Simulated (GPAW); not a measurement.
# STM contrast on 1T-SnTe2 monolayer

Aim: Tersoff-Hamann images of 1T-SnTe2 monolayer at several biases.

Main program and level: GPAW 26.7.0; GPAW, PAW setups; layer in a repeated cell with vacuum, relaxation of atoms and in-plane cell, in the first sound run; inputs show where later runs differ.

Most raw output is cut from this account.

## 1. The structure

The cell holds 3 atoms: 2 Te and 1 Sn. Its edges and angles: a = 3.785 Å, b = 3.785 Å, c = 19.002 Å, α = 90.0°, β = 90.0°, γ = 120.0°. Vacuum lies along c.

## 2. Relaxing the atoms

The atoms are relaxed first, since the surface dipole, and with it the work function, follows the positions of the outer layers.

Contents of run.py:

```python
import json
import numpy as np
from ase import Atoms
from ase.filters import FrechetCellFilter
from ase.optimize import BFGS
from gpaw import GPAW, PW

slab = Atoms(
    ['Te', 'Sn', 'Te'],
    positions=[
        [1.89228, 1.09251, 8.00000],
        [0.00000, 0.00000, 9.50117],
        [-0.00000, 2.18501, 11.00235]],
    cell=[[3.78455, 0.0, 0.0], [-1.89228, 3.27752, 0.0], [0.0, 0.0, 19.0023]],
    pbc=[True, True, True])

slab.calc = GPAW(mode=PW(600), xc='PBE', kpts={'size': (9, 9, 1), 'gamma': True},
                 occupations={'name': 'fermi-dirac', 'width': 0.05}, nbands='200%',
                 convergence={'density': 1e-05}, maxiter=200,
                 symmetry={'tolerance': 1e-3}, txt='slab.txt')
result = {}
# The in-plane cell is free; stress needs a cell that repeats along all three vectors
path = []
opt = BFGS(FrechetCellFilter(slab, mask=[1, 1, 0, 0, 0, 1]), maxstep=0.2)
opt.attach(lambda: path.append((slab.get_potential_energy(), slab.positions.tolist(), slab.get_forces().tolist())))
result['relaxed'] = bool(opt.run(fmax=0.02, steps=45))
result['path'] = path
result['cell'] = slab.cell.tolist()
print('in-plane lattice', slab.cell.cellpar().round(4)[[0, 1, 5]])
energy = slab.get_potential_energy()
fermi = slab.calc.get_fermi_level()
v = slab.calc.get_electrostatic_potential().mean((0, 1)) - fermi
n = slab.calc.get_pseudo_density().mean((0, 1))
L = slab.cell[2, 2]
z = np.arange(len(v)) * L / len(v)
low, high = slab.positions[:, 2].min(), slab.positions[:, 2].max()
below, above = np.interp([low - 5.8, high + 5.8], z, v)
slopes = [np.interp(x, z, np.gradient(v, z)) for x in (low - 5.8, high + 5.8)]
eps = np.array([[slab.calc.get_eigenvalues(k, s) for k in range(len(slab.calc.get_ibz_k_points()))]
                for s in range(slab.calc.get_number_of_spins())]) - fermi
top, bottom = eps[eps < 0].max(), eps[eps > 0].min()
dipole = slab.get_dipole_moment()[2]
print(f'energy {energy:.4f} eV, Fermi level {fermi:.4f} eV, dipole {dipole:.5f} e A')
print(f'potential 5.8 A off the faces, from the Fermi level: lower {below:.4f} eV, upper {above:.4f} eV')
print(f'slope of the potential there: lower {slopes[0]:.5f}, upper {slopes[1]:.5f} eV/A')
print(f'nearest levels on the mesh: {top:.4f} and {bottom:.4f} eV')
print('magnetic moment', round(slab.get_magnetic_moment(), 3))
result.update(energy=energy, fermi=fermi, dipole=dipole, below=below, above=above, slopes=slopes, edges=[top, bottom],
              z=z.tolist(), v=v.tolist(), n=n.tolist(), positions=slab.positions.tolist(),
              forces=slab.get_forces(apply_constraint=False).tolist(), moments=slab.get_magnetic_moments().tolist())
json.dump(result, open('result.json', 'w'))
```

On the command line:

```bash
> OMP_NUM_THREADS=1 OPENBLAS_NUM_THREADS=1 python run.py
```

Run time: 5.6 min. Hardware: 1 thread of Arm Neoverse V2, shared host; peak memory 0.4 GiB.

Numbers from this step:

```
dipole along the normal                    : -3.20e-5 e·Å
levels nearest the Fermi level on the mesh : -0.02730, 0.03091 eV from the Fermi level
```

The electrostatic potential energy of an electron (without an applied field's), less the Fermi level, planar mean by z:

z (Å), electrostatic potential energy of an electron (without an applied field's), less the Fermi level, planar mean (eV) and a bar from the least value:
```
        0        5.1 ##############################
        1        5.1 ##############################
        2        5.1 ##############################
        3        5.1 ##############################
        4        5.1 ##############################
        5        5.1 ##############################
        6        4.7 #############################
        7       -1.1 ##################
        8      -10.8 
        9       -5.9 #########
       10       -5.9 #########
       11      -10.8 
       12       -1.2 ##################
       13        4.7 #############################
       14        5.1 ##############################
       15        5.1 ##############################
       16        5.1 ##############################
       17        5.1 ##############################
       18        5.1 ##############################
```

The pseudo valence density, planar mean by z:

| z (Å) | pseudo valence density, planar mean (e/Å³) |
| --- | --- |
| 0.00 | 0 |
| 0.53 | 0 |
| 1.06 | 0 |
| 1.58 | 0 |
| 2.11 | 1.0e-6 |
| 2.46 | 1.6e-6 |
| 2.99 | 3.4e-6 |
| 3.52 | 1.9e-5 |
| 4.05 | 7.7e-5 |
| 4.57 | 3.4e-4 |
| 5.10 | 0.00147 |
| 5.63 | 0.00639 |
| 6.16 | 0.0274 |
| 6.69 | 0.104 |
| 7.04 | 0.201 |
| 7.57 | 0.112 |
| 8.09 | 0.240 |
| 8.62 | 0.265 |
| 9.15 | 0.572 |
| 9.68 | 0.851 |
| 10.20 | 0.285 |
| 10.73 | 0.277 |
| 11.26 | 0.0849 |
| 11.79 | 0.224 |
| 12.14 | 0.152 |
| 12.67 | 0.0437 |
| 13.20 | 0.0104 |
| 13.72 | 0.00240 |
| 14.25 | 5.5e-4 |
| 14.78 | 1.3e-4 |
| 15.31 | 2.8e-5 |
| 15.84 | 7.4e-6 |
| 16.36 | 0 |
| 16.71 | 0 |
| 17.24 | 0 |
| 17.77 | 0 |
| 18.30 | 0 |
| 18.83 | 0 |

The relaxation lowered the energy of the cell by 2.21 eV (energies extrapolated to zero smearing; the optimiser's log prints free energies). The largest force left on a free atom is 0.0082 eV/Å.

## 3. The slab's potential

The work function is the vacuum plateau of the electrostatic potential less the Fermi level; a dipole layer lets the two faces have plateaus of their own.

This step: GPAW, PAW setups; slab in vacuum (GPAW 26.7.0).

The cell differs from the one that the last finished run ended in (c 19.002 → 19.570 Å).

Contents of run.py:

```python
import json
import numpy as np
from ase import Atoms
from ase.dft.stm import STM
from gpaw import GPAW, PW

slab = Atoms(
    ['Te', 'Sn', 'Te'],
    positions=[
        [2.05937, 1.18898, 8.00000],
        [-0.00000, 0.00000, 9.78509],
        [0.00000, 2.37795, 11.57018]],
    cell=[[4.11874, 0.0, 0.0], [-2.05937, 3.56693, 0.0], [0.0, 0.0, 19.5702]],
    pbc=[True, True, False])

slab.calc = GPAW(mode=PW(400), xc='PBE', kpts={'size': (9, 9, 1), 'gamma': True},
                 occupations={'name': 'fermi-dirac', 'width': 0.05}, nbands='200%',
                 convergence={'density': 1e-05}, maxiter=200,
                 poissonsolver={'dipolelayer': 'xy'},
                 symmetry={'tolerance': 1e-3}, txt='slab.txt')
result = {}
energy = slab.get_potential_energy()
fermi = slab.calc.get_fermi_level()
v = slab.calc.get_electrostatic_potential().mean((0, 1)) - fermi
n = slab.calc.get_pseudo_density().mean((0, 1))
L = slab.cell[2, 2]
z = np.arange(len(v)) * L / len(v)
low, high = slab.positions[:, 2].min(), slab.positions[:, 2].max()
below, above = np.interp([low - 5.8, high + 5.8], z, v)
slopes = [np.interp(x, z, np.gradient(v, z)) for x in (low - 5.8, high + 5.8)]
eps = np.array([[slab.calc.get_eigenvalues(k, s) for k in range(len(slab.calc.get_ibz_k_points()))]
                for s in range(slab.calc.get_number_of_spins())]) - fermi
top, bottom = eps[eps < 0].max(), eps[eps > 0].min()
dipole = slab.get_dipole_moment()[2]
print(f'energy {energy:.4f} eV, Fermi level {fermi:.4f} eV, dipole {dipole:.5f} e A')
print(f'potential 5.8 A off the faces, from the Fermi level: lower {below:.4f} eV, upper {above:.4f} eV')
print(f'slope of the potential there: lower {slopes[0]:.5f}, upper {slopes[1]:.5f} eV/A')
print(f'nearest levels on the mesh: {top:.4f} and {bottom:.4f} eV')
print('magnetic moment', round(slab.get_magnetic_moment(), 3))
result.update(energy=energy, fermi=fermi, dipole=dipole, below=below, above=above, slopes=slopes, edges=[top, bottom],
              z=z.tolist(), v=v.tolist(), n=n.tolist(), positions=slab.positions.tolist(),
              forces=slab.get_forces(apply_constraint=False).tolist(), moments=slab.get_magnetic_moments().tolist())

# Images need the states of the whole zone, up to time reversal
slab.calc = slab.calc.fixed_density(symmetry={'point_group': False}, txt='states.txt', nbands='290%',
                                    convergence={'bands': 'CBM+1.3'})
stm = STM(slab)
result['stm'] = []
for bias in [-1.0, 1.0]:
    height = high + 3.5
    current = stm.get_averaged_current(bias, height)
    x, y, h = stm.scan(bias, current)
    i, f = divmod(height / L * stm.ldos.shape[2], 1)
    I = abs((1 - f) * stm.ldos[:, :, int(i)] + f * stm.ldos[:, :, int(i) + 1])
    print(f'bias {bias} V: mean current at 3.5 A {current:.4e}, corrugation {np.ptp(h):.4f} A')
    result['stm'].append(dict(bias=bias, current=current, h=(h - high).tolist(), I=I.tolist()))
json.dump(result, open('result.json', 'w'))
```

Elapsed: 90 s, on 1 thread; peak memory 0.43 GiB.

This step gave:

```
dipole along the normal                    : -7.51e-4 e·Å
levels nearest the Fermi level on the mesh : -0.02684, 0.03130 eV from the Fermi level
upper work function                        : 5.134 eV
lower work function                        : 5.131 eV
corrugation -1                             : 0.4998 Å
corrugation 1                              : 0.1678 Å
```

Electrostatic potential energy of an electron (without an applied field's), less the Fermi level, planar mean against z:

| z (Å) | electrostatic potential energy of an electron (without an applied field's), less the Fermi level, planar mean (eV) |
| --- | --- |
| 0 | 5.13 |
| 1 | 5.13 |
| 2 | 5.13 |
| 3 | 5.13 |
| 4 | 5.13 |
| 5 | 5.12 |
| 6 | 4.94 |
| 7 | 2.13 |
| 8 | -13.9 |
| 9 | -2.98 |
| 10 | -10.5 |
| 11 | -5.38 |
| 12 | -6.82 |
| 13 | 4.20 |
| 14 | 5.08 |
| 15 | 5.13 |
| 16 | 5.13 |
| 17 | 5.13 |
| 18 | 5.13 |
| 19 | 5.13 |

Table of pseudo valence density, planar mean by z:

z (Å), pseudo valence density, planar mean (e/Å³) and a bar:
```
      4.0      0.000 
      4.5      0.000 
      5.0      0.001 
      5.5      0.002 
      6.0      0.008 
      6.5      0.032 #
      7.0      0.113 ####
      7.5      0.218 ########
      8.0      0.095 ####
      8.5      0.264 ##########
      9.0      0.275 ##########
      9.5      0.683 ##########################
     10.0      0.792 ##############################
     10.5      0.293 ###########
     11.0      0.277 ##########
     11.5      0.110 ####
     12.0      0.212 ########
     12.5      0.132 #####
     13.0      0.040 #
     13.5      0.010 
     14.0      0.003 
     14.5      0.001 
     15.0      0.000 
     15.5      0.000
```

Tip height over the top atom over a1 and a2. Sample bias -1 V, constant current at the mean current 3.5 Å over the top atom.

Ten even steps from '_' (3.23 Å) to '@' (3.73 Å):
```
__..::--==++****########****++==--::..__
..::--==++**####%%%%%%####**++==--::....
::--==++**##%%%%@@@@%%%%##**++==--::....
--==++**##%%@@@@@@@@@@%%##**++==--::..::
==++**##%%@@@@@@@@@@@@%%##**++==::::::::
==**##%%@@@@@@@@@@@@@@%%##**==--::::::--
++**##%%@@@@@@@@@@@@%%##**++==--::::--==
++##%%@@@@@@@@@@@@@@%%##++==--::..::--==
**##%%@@@@@@@@@@@@%%##**++--::....::--++
**##%%%%@@@@@@%%%%##**++--::......::--++
**####%%%%%%%%####**++==::..____..::==++
++**##########**++++--::..______..::--++
++************++==--::..________..::--==
==++++++++++====--::..__________..::--==
============----::....________....::----
----------::::::..................::::::
::::::::::::::::::::::::::::::::::::::::
..........::::--------==--------::::....
____....::::--====++++++++====--::::....
____..::--====++++******++++====--::..__
```
Columns: a1 from 0 to 0.95; rows upwards: a2 from 0 to 0.95.

Local density of states summed over the bias window over a1 and a2. Sample bias -1 V, constant height 3.5 Å over the top atom.

Ten even steps from '_' (0.85 × 1e-5 arbitrary) to '@' (3.18 × 1e-5 arbitrary):
```
______..::----==++++++++==----::..______
____..::--==++**********++==--::..______
__..::--==++**########**++==--::..______
..::--==++##%%%%%%%%%%##++==--::..______
::--==++##%%@@@@@@@@%%##++==--::..____..
::--++**%%@@@@@@@@@@%%**++--::....__....
--==**##%%@@@@@@@@%%##**==--::........::
--++**##%%@@@@@@%%##**++--::....__....::
==++**##%%@@@@%%##**++==::....____....::
==++**##%%%%%%##**++==::....______....::
==++****####****++==::....________....::
--==++++++++++==--::....__________....::
----========----::....____________....::
::----------::::....______________....::
::::::::::::......________________......
................__________________......
______________....................______
____________......................______
__________....::::::::::::::::....______
________..::::----======----::::..______
```
Columns: a1 from 0 to 0.95; rows upwards: a2 from 0 to 0.95.

Tip height over the top atom over a1 and a2. Sample bias 1 V, constant current at the mean current 3.5 Å over the top atom.

Ten even steps from '0' (3.43 Å) to '9' (3.60 Å):
```
00123445666654432100
01234567777765432100
12345678888765432100
23456889998865432111
24568899998865422112
34678999998764321112
45789999998754321123
46789999987643211123
46789999876432111123
56788888765321000123
46778877643210000123
45666665432100000123
44555544321000000123
34444433210000000123
23333222110000001122
22222211110000011112
11111111111111111111
00001112222222221110
00001223333333322100
00012234445444322100
```
Columns: a1 from 0 to 0.95; rows upwards: a2 from 0 to 0.95.

Local density of states summed over the bias window over a1 and a2. Sample bias 1 V, constant height 3.5 Å over the top atom.

Ten even steps from '0' (0.90 × 1e-5 arbitrary) to '9' (1.40 × 1e-5 arbitrary):
```
00112345566554321100
01124566777665421100
11245678888765421100
12456789998765421111
23567899998765321111
34678999998764321112
45689999998654211112
45789999987543211123
56789999876532111123
56788888765321101123
55677776553210000123
45666665432100000123
44555544321000000123
33444332211000001122
22222221110000001112
11111111111000111111
11111111111111111111
00001111222222211110
00001122333333221100
00011234455544321100
```
Columns: a1 from 0 to 0.95; rows upwards: a2 from 0 to 0.95.

The potential is flat to 1.9e-5 eV/Å where it is read, so the vacuum is wide enough.

## 4. A changed run

One more run, with changed settings.

Edit run.py of step 3 so:

```diff
@@ -3,3 +3,2 @@
 from ase import Atoms
-from ase.dft.stm import STM
 from gpaw import GPAW, PW
@@ -15,5 +14,5 @@
 
-slab.calc = GPAW(mode=PW(400), xc='PBE', kpts={'size': (9, 9, 1), 'gamma': True},
+slab.calc = GPAW(mode=PW(400), xc='pbe96', kpts={'size': (9, 9, 1), 'gamma': True},
                  occupations={'name': 'fermi-dirac', 'width': 0.05}, nbands='200%',
-                 convergence={'density': 1e-05}, maxiter=200,
+                 convergence={'density': 1e-05}, maxiter=100,
                  poissonsolver={'dipolelayer': 'xy'},
@@ -42,16 +41,2 @@
               forces=slab.get_forces(apply_constraint=False).tolist(), moments=slab.get_magnetic_moments().tolist())
-
-# Images need the states of the whole zone, up to time reversal
-slab.calc = slab.calc.fixed_density(symmetry={'point_group': False}, txt='states.txt', nbands='290%',
-                                    convergence={'bands': 'CBM+1.3'})
-stm = STM(slab)
-result['stm'] = []
-for bias in [-1.0, 1.0]:
-    height = high + 3.5
-    current = stm.get_averaged_current(bias, height)
-    x, y, h = stm.scan(bias, current)
-    i, f = divmod(height / L * stm.ldos.shape[2], 1)
-    I = abs((1 - f) * stm.ldos[:, :, int(i)] + f * stm.ldos[:, :, int(i) + 1])
-    print(f'bias {bias} V: mean current at 3.5 A {current:.4e}, corrugation {np.ptp(h):.4f} A')
-    result['stm'].append(dict(bias=bias, current=current, h=(h - high).tolist(), I=I.tolist()))
 json.dump(result, open('result.json', 'w'))
```

It took 0.6 s on 1 thread; peak memory 0.1 GiB.

The run ended with an error.

The program's message: “NameError: Unknown functional: pbe96.”

The change that led to it: xc = "pbe96".

## 5. Outcome

| Property | Result |
| --- | --- |
| work function, both faces | 5.13 eV |
| dipole along the normal | -7.5e-4 e Å, near the numerical noise |
| corrugation at -1 V | 0.500 Å |
| corrugation at 1 V | 0.168 Å |

The corrugation at constant current is largest at -1 V, where the tip height varies by 0.50 Å over the cell. Negative sample bias images filled states, positive bias empty ones. The images are of Tersoff-Hamann type: an s-wave tip, no tip-sample forces, heights closer than in a microscope. The starting lattice was a guess from atomic radii; the relaxation moved it by 9 %. The small printed dipole stands for a step of 9.3 meV from the lower to the upper face, and the probes find 2.9 meV; values this small are near the numerical noise of both. The layer's cell and atoms come from the relaxation; spin-orbit coupling and temperature are left out.

[Logs are printed without paths, hosts, clocks, repeated set-up lines and the standing remarks that a program may print on its own settings, such as how far it seeks lower states.]

[Hosts, paths, dates, database ids (printed as entryN), source tags and the programs' standing remarks are cut or masked in the printed files.]
